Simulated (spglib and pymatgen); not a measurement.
```cif
data_Os4Si4Tb2
_chemical_formula_sum 'Tb2 Si4 Os4'
_space_group_name_H-M_alt 'I4/mmm'
_space_group_IT_number 139
_space_group_name_Hall '-I 4 2'
_cell_length_a 4.17427
_cell_length_b 4.17427
_cell_length_c 9.61061
_cell_angle_alpha 90.000
_cell_angle_beta 90.000
_cell_angle_gamma 90.000
loop_
_atom_site_label
_atom_site_type_symbol
_atom_site_symmetry_multiplicity
_atom_site_Wyckoff_symbol
_atom_site_fract_x
_atom_site_fract_y
_atom_site_fract_z
_atom_site_occupancy
Tb1 Tb 2 a 0.00000 0.00000 0.00000 1
Si1 Si 4 e 0.00000 0.00000 0.36994 1
Os1 Os 4 d 0.00000 0.50000 0.25000 1
```

Question: Compute the powder pattern for Ag Kα radiation (λ = 0.560885 Å).

Answer: Simulated powder pattern, Ag Kα, λ = 0.560885 Å (kinematic, ideal powder, no thermal factors, no anomalous dispersion; the 30 strongest lines at most, above 1 %, up to 2θ = 30°):

| 2θ (°) | I/Imax (%) | hkl |
|---|---|---|
| 6.69 | 20 | (002) |
| 8.40 | 13 | (101) |
| 10.90 | 6.7 | (110) |
| 12.67 | 15 | (103) |
| 12.80 | 100 | (112) |
| 13.41 | 18 | (004) |
| 15.44 | 38 | (200) |
| 16.85 | 8.7 | (202) |
| 17.31 | 12 | (114) |
| 17.61 | 4.4 | (211) |
| 18.49 | 4.8 | (105) |
| 20.03 | 8.5 | (213) |
| 20.17 | 1.2 | (006) |
| 20.50 | 23 | (204) |
| 21.91 | 14 | (220) |
| 22.93 | 3.8 | (222) |
| 22.98 | 22 | (116) |
| 24.18 | 4.4 | (215) |
| 24.53 | 1.7 | (310) |
| 25.39 | 2.1 | (303) |
| 25.46 | 30 | (312) |
| 25.50 | 2.4 | (206) |
| 25.77 | 12 | (224) |
| 27.00 | 3.8 | (008) |
| 28.06 | 6.1 | (314) |
| 28.24 | 1.1 | (321) |
| 28.82 | 1.2 | (305) |
| 29.20 | 1.1 | (118) |
| 29.85 | 2.5 | (323) |
| 29.95 | 1.5 | (226) |

Structure: Materials Project mp-5429, relaxed with DFT. By spglib and pymatgen, symprec 0.01 Å.
